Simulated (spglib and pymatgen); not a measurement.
An unreduced description of a crystal follows.

```yaml
crystal:
  lattice:
    - [-1.49455, 3.94054, 5.33165]
    - [0.00000, -3.94054, 0.00000]
    - [10.22690, -1.97027, 0.00000]
  atoms:
    - { symbol: Cu, position: [0.21467, 0.67007, 0.51559] }
    - { symbol: Cu, position: [0.41927, 0.67517, 0.91459] }
    - { symbol: In, position: [0.81327, 0.66607, 0.72079] }
    - { symbol: In, position: [0.60217, 0.65957, 0.31159] }
    - { symbol: S, position: [0.43667, 0.39237, 0.51499] }
    - { symbol: S, position: [0.64537, 0.39707, 0.92299] }
    - { symbol: S, position: [0.88837, 0.44377, 0.31559] }
    - { symbol: S, position: [0.09157, 0.44737, 0.71479] }
    - { symbol: S, position: [0.24787, 0.41077, 0.10059] }
    - { symbol: Zn, position: [0.00637, 0.66727, 0.10459] }
```

Q: Find the space group, the conventional cell and the occupied Wyckoff positions.

A: Monoclinic, point group m, Pearson symbol mS20; the primitive cell holds 10 atoms. Sites, in one of the equivalent choices of origin:

Space group Cm (No. 8); a = 20.454 Å, b = 3.941 Å, c = 5.537 Å, α = γ = 90.00°, β = 105.66°

```tsv
atom	site	symmetry	x	y	z
Zn	2a	m	0.4045	0.0000	0.4052
In	2a	m	0.3010	0.5000	0.8094
In	2a	m	0.0964	0.5000	0.5983
Cu	2a	m	0.4995	0.5000	0.9923
Cu	2a	m	0.1990	0.0000	0.1969
S	2a	m	0.4953	0.0000	0.7662
S	2a	m	0.4065	0.5000	0.1637
S	2a	m	0.2990	0.0000	0.5232
S	2a	m	0.1993	0.5000	0.9749
S	2a	m	0.0994	0.0000	0.3200
```

Coordinates from mp-1216034 of the Materials Project (computed, not measured). (spglib and pymatgen; tolerance 0.01 Å.)
